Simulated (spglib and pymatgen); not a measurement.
```cif
data_AsNiTm
_chemical_formula_sum 'Tm1 Ni1 As1'
_space_group_name_H-M_alt 'P-6m2'
_space_group_IT_number 187
_space_group_name_Hall 'P -6 2'
_cell_length_a 3.97633
_cell_length_b 3.97633
_cell_length_c 3.84965
_cell_angle_alpha 90.000
_cell_angle_beta 90.000
_cell_angle_gamma 120.000
loop_
_atom_site_label
_atom_site_type_symbol
_atom_site_symmetry_multiplicity
_atom_site_Wyckoff_symbol
_atom_site_fract_x
_atom_site_fract_y
_atom_site_fract_z
_atom_site_occupancy
Tm1 Tm 1 b 0.00000 0.00000 0.50000 1
Ni1 Ni 1 c 0.33333 0.66667 0.00000 1
As1 As 1 e 0.66667 0.33333 0.00000 1
```

**Question.** What layers does a cut along (100) meet, and what is the surface unit cell?

**Answer.** Surface mesh 3.850 Å × 3.976 Å, angle 90.0°, area 15.31 Å². The stacking repeats (up to a lateral shift) every 3.444 Å. Layers (atoms within 0.1 Å grouped), per mesh:

| layer | height (Å) | atoms | gap to next (Å) |
|---|---|---|---|
| 1 | 0.00 | Tm | 1.15 |
| 2 | 1.15 | Ni | 1.15 |
| 3 | 2.30 | As | 1.15 |

Structure: Materials Project mp-1207181, relaxed with DFT. Worked out with spglib and pymatgen to 0.01 Å.
